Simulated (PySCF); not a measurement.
Constitutional and geometric isomers with formula C2H5B. Isolated molecules, 0 K electronic values unless said otherwise. One relaxed conformer stands for each flexible species; it need not be the lowest. Strings in code marks are SMILES.

All values below come from B3LYP-D3(BJ)/def2-TZVP (PySCF 2.14.0). B3LYP has the VWN-RPA correlation part, as in Gaussian. Delta-SCF ions had no search for a lower state. Excitations are Tamm–Dancoff values on a coarser integration grid. The basis has no diffuse functions, so Rydberg states are missing or too high.

```
species      S1 oscillator strength  vertical ionisation energy (Delta-SCF) (eV)  S1 excitation (TDA) (eV)  brightest of the four lowest singlets (TDA) (eV)  dipole moment (D)
-----------  ----------------------  -------------------------------------------  ------------------------  ------------------------------------------------  -----------------
`[H]/B=C/C`                   0.000                                         8.65                      2.90                                              6.53               0.21
`B(C)=C`                      0.000                                         8.57                      3.48                                              7.13               1.72
`BC=C`                        0.000                                        10.91                      5.28                                              6.23                  –
`C1CB1`                       0.000                                         9.92                      4.16                                                 –               0.20
```
